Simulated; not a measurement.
# Ta2CCl2 MXene monolayer in a perpendicular field, part 2 of 2

What dipole does a perpendicular field induce in the Ta2CCl2 MXene monolayer? A positive field points along +c.

Plane-wave DFT, PBE-D3(BJ), built-in PAW.

So far. Step 2 (Relaxing the slab): The lattice constant a goes from 3.226 to 3.285 Å.

## 3. Atoms held, field 0, start network

A sawtooth potential applies the field, turning back in the middle of the vacuum. With the dipole correction the typed value is the field outside the slab. The induced dipole is small, so the SCF threshold is tight.

The cell differs from the one that the last finished run ended in (c 43.029 → 23.773 Å).

The input, input.yaml:

```yaml
crystal:
  lattice:
    - [3.2854938534, 0.0, 0.0]
    - [-1.6427469267, 2.845321141, 0.0]
    - [0.0, 0.0, 23.77260498]
  atoms:
    - { symbol: Cl, position: [0.3333333333, 0.6666666667, 0.3785870336] }
    - { symbol: Ta, position: [0.6666666667, 0.3333333333, 0.4548327047] }
    - { symbol: C, position: [0.0, 0.0, 0.5] }
    - { symbol: Ta, position: [0.3333333333, 0.6666666667, 0.5451672953] }
    - { symbol: Cl, position: [0.6666666667, 0.3333333333, 0.6214129664] }
kpoints:
  mp_grid: { grid: [18, 18, 1] }
  band_path:
    path: [[0, 0, 0], [0.5, 0, 0], [0.33333333, 0.33333333, 0], [0, 0, 0]]
    npoints: 16
hamiltonian:
  xc: pbe
  dispersion: d3bj
scf:
  occupations: { method: fermi_dirac, width: 0.02585 }
  convergence: { dr2_threshold: 1.0e-10 }
efield:
  axis: 3
  dipole_correction: true
  ramp_position: 0.97
  ramp_width: 0.06
  amplitude: 0
output:
  dos: { projected: true, e_range: [-6, 5] }
  write_potential: true
  write_density: true
  volumetric_format: npy
  elf: true
```

Run with:

```sh
> dft run input.yaml --threads 2 --pin off --max-ram 3072MiB --backend cpu --events-out ev --progress --plain --runs-dir out
```

Numbers of over 12 decimals in the logs are rounded to 6 here.

The log of the run:

```text
[...]
Crystal: 5 atoms, lattice volume = 222.233 Å³
Basis set: ecut = 420 eV, 4411 PW (Γ)
Bands: 27, of which v1, the nominal top of the filled ones, is band 22 counted from 1 (21 counted from 0)
Symmetry: 6 space group operations
k-points: 37 of 324 (time reversal used)
[...]
SCF iter   1: F=—  HF=-22280.608691 eV  |F-HF|=—  |Δ(HF+E_count)|=         —  Δρ=5.34e-3  dr2=5.46e-1  ethr=1.77e-3  p=0.000 e·Å  D=6.21e-14 V/Å  ΔV_dip=-0.00 eV  dr2_dipole=2.20e-8  V_vac-E_F(+/−)=5.21/5.21 eV  ⟨swp⟩=9.2  Hψ=5668  notcnv=0
efield: sawtooth ramp at fractional position 0.9700 (set: `efield.ramp_position`, or a place that a band, a saddle search or an elastic batch's reference lends), width 0.0600; the density the first Hamiltonian is built on has a dipole p = 0.000 e·Å; the dipole correction subtracts the counter field D = 6.21e-14 V/Å, which shifts the + side's vacuum level by -0.00 eV against the − side's; the planar-averaged density in the ramp window peaks in size at 5.1e-6 e/Å³
[...]
SCF iter   2: F=—  HF=-22280.540248 eV  |F-HF|=—  |Δ(HF+E_count)|=   6.84e-2  Δρ=4.24e-3  dr2=1.10e-1  ethr=1.24e-3  p=-0.000 e·Å  D=-2.37e-5 V/Å  ΔV_dip=0.00 eV  dr2_dipole=3.36e-8  V_vac-E_F(+/−)=3.32/3.32 eV  ⟨swp⟩=3.1  Hψ=1972  notcnv=0  defer=18
[...]
SCF iter   9: F=-22280.512972 eV  HF=-22280.512972 eV  |F-HF|=3.64e-12  |Δ(HF+E_count)|=   2.76e-9  Δρ=1.26e-7  dr2=4.51e-11  ethr=1.00e-12  p=0.000 e·Å  D=1.03e-8 V/Å  ΔV_dip=-0.00 eV  dr2_dipole=3.65e-14  V_vac-E_F(+/−)=3.65/3.65 eV  ⟨swp⟩=8.4  Hψ=3664  notcnv=0
SCF 1 converged in 9 iterations: F = -22280.512972 eV  dr2 = 4.51e-11
[...]
NSCF: frozen V_eff on 49 k-points
efield: sawtooth ramp at fractional position 0.9700 (kept from the solve that this one continues, or follows in the run), width 0.0600; the density the first Hamiltonian is built on has a dipole p = 0.000 e·Å; the dipole correction subtracts the counter field D = 1.03e-8 V/Å, which shifts the + side's vacuum level by -0.00 eV against the − side's; the planar-averaged density in the ramp window peaks in size at 4.0e-6 e/Å³
WARN: The output density's exchange-correlation potential varies sharply where the density is thin. Do not read a vacuum level from v_tot or v_xc, or from such a field of the output density. On a cell that repeats whose density bears no net charge and no dipole along the vacuum's axis use v_es (v_loc + v_h of the components); under efield.dipole_correction with no amplitude use v_es + v_field, which holds any externa [...]
SCF converged after 9 iterations
Free energy (F): -22280.512972 eV
[...]
Internal energy: -22280.510082 eV  (E = F + TS)
E sigma→0 (E₀):  -22280.511527 eV
Entropy (-TS):   -0.002890 eV (-0.578 meV/atom)
Fermi energy:    2.704126 eV
Dipole field:    D = -0.000000 V/Å  (p = -0.000000 e·Å, saw-weighted, corrected)
Work function:   Φ+ = 3.6486 eV   Φ− = 3.6486 eV
Levels:          The Fermi level and band energies are counted from a zero that moves with the ramp; work functions are not
[...]
--- Band table (eV; the first three rows and the last of 37) ---
  k-point 0: bands = [... 18 lower, -0.9658, -0.9658, 0.9329, 0.9329, 2.2884, 3.8704, 3.8704, 3.9360, ... 1 higher]
  k-point 1: bands = [... 18 lower, -1.1835, -1.0384, 0.8729, 1.0191, 2.3000, 3.6756, 3.8783, 4.2327, ... 1 higher]
  k-point 2: bands = [... 18 lower, -1.7195, -1.2120, 0.6662, 1.2499, 2.3321, 3.4666, 3.9100, 4.4332, ... 1 higher]
  k-point 36: bands = [... 18 lower, -2.8903, -1.8588, 1.7057, 2.0375, 2.0375, 4.4778, 4.8984, 4.8984, ... 1 higher]
```

The job ended after 48 s (2 threads of Intel Xeon at 2.50GHz (Skylake/Cascade Lake), shared host; peak memory 0.58 GiB).

This step gave:

```yaml
energy_at_zero_smearing: -22280.5115 eV
work_function_upper_face: 3.649 eV
dipole_along_the_normal: -2.87e-7 e·Å
```

Running mean over a fixed 2.5 Å (it still follows the layers) of the planar mean; the ramp of the sawtooth is left out. Electron's electrostatic potential energy less the Fermi level against z:

z (Å), electron's electrostatic potential energy less the Fermi level (eV) and a bar from the least value:
```
        3        3.6 ##############################
        4        3.6 ##############################
        5        3.6 ##############################
        6        3.6 ##############################
        7        3.2 #############################
        8       -1.0 ######################
        9       -5.1 ###############
       10      -10.8 ######
       11      -12.4 ###
       12      -14.4 
       13      -11.9 ####
       14      -10.1 #######
       15       -4.0 #################
       16        0.2 ########################
       17        3.4 ##############################
       18        3.6 ##############################
       19        3.6 ##############################
       20        3.6 ##############################
```

The density of states has structure finer than the step of the table below, so its rows give means over 0.2 eV, whole bins alone (the curve runs from -6 to 1.53 eV). Peaks (eV: height): -5.61: 9.78, -5.17: 14.2, -4.95: 14.5, -4.57: 11.2, -2.44: 3.22, -1.37: 2.57, 1.17: 11.3.

The density of states by energy, zero at the Fermi level; means over each step:

energy (eV), density of states (states/eV a cell) and a bar:
```
     -5.8        5.3 #####################
     -5.6        7.2 ##############################
     -5.4        5.5 ######################
     -5.2        7.3 ##############################
     -5.0        7.2 ##############################
     -4.8        5.0 ####################
     -4.6        6.2 #########################
     -4.4        2.3 ########
     -4.2        0.9 #
     -4.0        0.6 
     -3.8        0.8 #
     -3.6        0.7 
     -3.4        0.7 #
     -3.2        0.8 #
     -3.0        0.9 ##
     -2.8        1.0 ##
     -2.6        1.3 ###
     -2.4        1.6 #####
     -2.2        1.0 ##
     -2.0        0.7 #
     -1.8        0.6 
     -1.6        0.6 
     -1.4        1.6 #####
     -1.2        1.5 ####
     -1.0        1.0 ##
     -0.8        1.1 ###
     -0.6        0.8 #
     -0.4        1.6 #####
     -0.2        1.5 ####
      0.0        1.2 ###
      0.2        1.1 ###
      0.4        1.0 ##
      0.6        1.4 ####
      0.8        3.0 ###########
      1.0        2.4 ########
      1.2        4.8 ###################
      1.4        3.5 #############
```

Projected DOS per atom over height of the atomic layer and energy from the Fermi level. Layers: Cl Ta C Ta Cl from below.

Ten even steps from '0' (0.02 states/eV) to '9' (1.89 states/eV), each cell a mean:
```
07070
06060
04040
02020
02020
03030
01010
02020
03030
01010
01010
02020
02020
01010
01010
00000
10001
41514
64946
94849
83738
63436
```
Columns: height of the atomic layer (Å) from 9 to 14.8 (not evenly spaced); rows upwards: energy from the Fermi level (eV) from -5.96 to 1.51.

Electronic bands along the path, in eV, zero at the Fermi level:

```tsv
point	band 19	band 20	band 21	band 22	band 23	band 24	band 25	band 26
Γ	-3.67	-3.67	-1.77	-1.77	-0.42	1.17	1.17	1.23
halfway	-4.89	-4.30	-2.98	-0.49	-0.22	0.80	1.52	1.87
M	-4.62	-4.25	-3.91	1.39	1.55	1.75	2.09	2.25
halfway	-5.34	-4.56	-2.67	0.15	0.78	1.79	2.26	2.69
K	-5.59	-4.56	-1.00	-0.67	-0.67	1.77	2.19	2.19
halfway	-5.06	-4.89	-2.42	-1.45	0.72	1.22	1.26	2.44
Γ	-3.67	-3.67	-1.77	-1.77	-0.42	1.17	1.17	1.23
```

ELF in the ca plane at fractional y = 0.333, with atoms of Ta and Cl within 0.2 Å of it. It is the smooth field of the valence electrons, not physical close to the nuclei.

Ten even steps from '0' (0.00) to '9' (0.88), each cell a mean:
```
00000000000002355312553344211489998631000000
00000000000000011126767323213798899852000000
00000000000000000137417523224785499852000000
00000000000000001137647423223787699852000000
00000000000001233214775233212699999741000000
00000000000013577521232453211368886410000000
00000000000136888742235653232123321000000000
00000000000136899852235763232111100000000000
00000000000025788731123553221146654200000000
```
Columns run along c (16.0 Å, from fractional 0.14 to 0.81 of the cell), rows up along a (3.3 Å). Atoms in or near the plane, at fractional coordinates: Ta at (0.45, 0.67), Cl at (0.62, 0.67).

Valence density in the ca plane at fractional y = 0.333, with atoms of Ta and Cl within 0.2 Å of it. It is the smooth field of the valence electrons, not physical close to the nuclei.

Ten steps, logarithmic in the rise over the least value, from '0' (0.0 e/Å³) to '9' (4.2 e/Å³), each cell a mean:
```
00000000000000000123444677654444446665320000
00000000000000000112235899864433457777531000
00000000000000000011236999974333467667631000
00000000000000000012236999964333467777531000
00000000000000000123334789754443456776420000
00000000000000001234444466555554445554310000
00000000000000001245554344555566433332100000
00000000000000001345554334555566533221100000
00000000000000001245544444555555434443210000
```
Columns run along c (16.0 Å, from fractional 0.08 to 0.75 of the cell), rows up along a (3.3 Å). Atoms in or near the plane, at fractional coordinates: Ta at (0.45, 0.67), Cl at (0.62, 0.67).

Electrostatic potential energy in the ca plane at fractional y = 0.333, with atoms of Ta and Cl within 0.2 Å of it. With pseudopotentials it is smooth inside the atoms' cores, unlike the true potential.

Ten even steps from '0' (-48 eV) to '9' (6 eV), each cell a mean:
```
99999999999999999986445788888886679999999999
99999999999999999863001589998841038999999999
99999999999999999861000479999720016999999999
99999999999999999862000489999730027999999999
99999999999999999875213688888863368999999999
99999999999999999887667888778888889999999999
99999999999999988898888887667899999999999999
99999999999999988899999887657899999999999999
99999999999999988888778888767899999999999999
```
Columns run along c (16.0 Å, from fractional 0.14 to 0.81 of the cell; values clipped at the 3rd and 97th percentile), rows up along a (3.3 Å). Atoms in or near the plane, at fractional coordinates: Ta at (0.45, 0.67), Cl at (0.62, 0.67).

The work function of the upper face is 3.65 eV.

## 4. Single point, field 0.1 V/Å

input.yaml, as its differences from that of step 3:

```diff
@@ -25,7 +25,6 @@
   dipole_correction: true
-  ramp_position: 0.97
-  ramp_width: 0.06
-  amplitude: 0
+  ramp_position: 0.9462
+  ramp_width: 0.1077
+  amplitude: 0.1
 output:
-  dos: { projected: true, e_range: [-6, 5] }
   write_potential: true
@@ -33,2 +32 @@
   volumetric_format: npy
-  elf: true
```

The log of the run:

```text
[...]
Crystal: 5 atoms, lattice volume = 222.233 Å³
Basis set: ecut = 420 eV, 4411 PW (Γ)
Bands: 27, of which v1, the nominal top of the filled ones, is band 22 counted from 1 (21 counted from 0)
Symmetry: 6 space group operations
k-points: 37 of 324 (time reversal used)
[...]
k-point 0: bands = [... 18 lower, -0.9660, -0.9660, 0.9324, 0.9324, 2.2878, 3.8699, 3.8699, 3.9354, ... 1 higher]
  k-point 1: bands = [... 18 lower, -1.1837, -1.0386, 0.8723, 1.0185, 2.2995, 3.6750, 3.8778, 4.2318, ... 1 higher]
  k-point 2: bands = [... 18 lower, -1.7196, -1.2121, 0.6656, 1.2494, 2.3315, 3.4658, 3.9094, 4.4326, ... 1 higher]
  k-point 36: bands = [... 18 lower, -2.8849, -1.8593, 1.7051, 2.0341, 2.0398, 4.4773, 4.8964, 4.8993, ... 1 higher]
[key lines of the parts left out:]
SCF converged after 11 iterations
Free energy (F): -22280.514860 eV
Fermi energy:    2.703529 eV
Dipole field:    D = 0.030759 V/Å  (p = 0.037776 e·Å, saw-weighted, corrected)
```

Run time: 49 s. Hardware: 2 threads; peak memory 0.56 GiB.

The dipole is 0.0378 e·Å.

## 5. Atoms held, field -0.1 V/Å

input.yaml, as its differences from that of step 4:

```diff
@@ -27,3 +27,3 @@
   ramp_width: 0.1077
-  amplitude: 0.1
+  amplitude: -0.1
 output:
```

The log of the run:

```text
[...]
Crystal: 5 atoms, lattice volume = 222.233 Å³
Basis set: ecut = 420 eV, 4411 PW (Γ)
Bands: 27, of which v1, the nominal top of the filled ones, is band 22 counted from 1 (21 counted from 0)
Symmetry: 6 space group operations
k-points: 37 of 324 (time reversal used)
[...]
k-point 0: bands = [... 18 lower, -0.9659, -0.9659, 0.9325, 0.9325, 2.2880, 3.8700, 3.8700, 3.9355, ... 1 higher]
  k-point 1: bands = [... 18 lower, -1.1835, -1.0384, 0.8725, 1.0187, 2.2996, 3.6752, 3.8780, 4.2319, ... 1 higher]
  k-point 2: bands = [... 18 lower, -1.7194, -1.2120, 0.6658, 1.2495, 2.3317, 3.4660, 3.9096, 4.4328, ... 1 higher]
  k-point 36: bands = [... 18 lower, -2.8847, -1.8592, 1.7053, 2.0342, 2.0399, 4.4774, 4.8965, 4.8995, ... 1 higher]
[key lines of the parts left out:]
SCF converged after 11 iterations
Free energy (F): -22280.514860 eV
Fermi energy:    2.703694 eV
Dipole field:    D = -0.030759 V/Å  (p = -0.037776 e·Å, saw-weighted, corrected)
```

Elapsed: 52 s, on 2 threads; peak memory 0.56 GiB.

The dipole is -0.0378 e·Å.

## 6. Response, atoms held

This step: plane-wave DFT, PBE-D3(BJ), built-in PAW; response to a field along the normal, atoms held.

The dipoles give the slope, and the difference of two potentials shows where the field is screened.

This step gave:

| Quantity | Value |
| --- | --- |
| equivalent conductor thickness p/(ε₀AE) | 7.312 Å |
| distance between the outer atoms | 5.773 Å |

Table of dipole of the cell by applied field:

```tsv
applied field (V/Å)	dipole of the cell (e·Å)
-0.1000	-0.0378
0.0000	-2.9e-7
0.1000	0.0378
```

Local field over the applied field, running mean. From the potentials at -0.1 and 0.1 V/Å; running mean over 2.5 Å. Local field over applied field against z:

```tsv
z (Å)	local field over applied field
5	0.997
6	0.978
7	0.854
8	0.535
9	0.230
10	0.0928
11	0.0435
12	0.00565
13	0.0546
14	0.110
15	0.286
16	0.616
17	0.901
18	0.986
19	0.998
```

Electrons, planar mean, per unit field. Table of induced electron density by z:

```tsv
z (Å)	induced electron density (e/Å³ per V/Å)
4.01	1.6e-6
4.46	3.9e-6
4.90	9.7e-6
5.35	2.4e-5
5.65	4.5e-5
6.09	1.2e-4
6.54	2.9e-4
6.98	7.2e-4
7.43	0.00169
7.87	0.00324
8.32	0.00349
8.77	0.00161
9.06	7.6e-4
9.51	-4.0e-4
9.95	-7.6e-4
10.40	8.2e-4
10.85	0.00104
11.29	4.4e-4
11.74	2.8e-4
12.03	-2.8e-4
12.48	-4.4e-4
12.93	-0.00104
13.37	-8.2e-4
13.82	7.6e-4
14.26	4.0e-4
14.71	-7.6e-4
15.01	-0.00161
15.45	-0.00349
15.90	-0.00324
16.34	-0.00169
16.79	-7.2e-4
17.24	-2.9e-4
17.68	-1.2e-4
18.13	-4.5e-5
18.42	-2.4e-5
18.87	-9.7e-6
19.32	-3.9e-6
19.76	-1.6e-6
```

By hand: between -0.1 and 0.1 V/Å the dipole changes by 0.07555 e·Å, a slope of 0.3778 e·Å²/V. A perfect conductor of thickness t has p = ε₀AEt, so t = 180.95 × 0.3778 / 9.348 = 7.31 Å (e/ε₀ = 180.95 V·Å, A in Å²).

The induced dipole is that of a conductor 7.31 Å thick.

## 7. What came out

- gap without field: none
- work function, upper face: 3.65 eV
- equivalent conductor thickness, atoms held: 7.31 Å

The induced dipole equals that of a perfect conductor 7.31 Å thick, while the outer atoms lie 5.77 Å apart. There is no gap over 0.03 eV, with or without the field. The main runs have no spin polarisation; a magnetic state could lie lower and would change these results. Spin-orbit coupling is left out, which matters for the bands of elements this heavy. The MXene's terminations sit over the metal atoms of its far layer; the site over carbon or nitrogen, which some compounds prefer, was not run.

[Logs are printed without paths, hosts, clocks, repeated set-up lines and the standing remarks that a program may print on its own settings, such as how far it seeks lower states.]

[Hosts, paths, dates, database ids (printed as entryN), source tags and the programs' standing remarks are cut or masked in the printed files.]

[Maps of the electrostatic potential energy from the program leave out the sawtooth potential of an applied field or a dipole correction, so their vacuum need not be flat; planar profiles and work functions include it.]

[The density of states shown here was stored with 400 of the rows of the run's finer table, so its peaks can read low, often by over a quarter, or be missed, and its means over a window can be off by a tenth or more.]
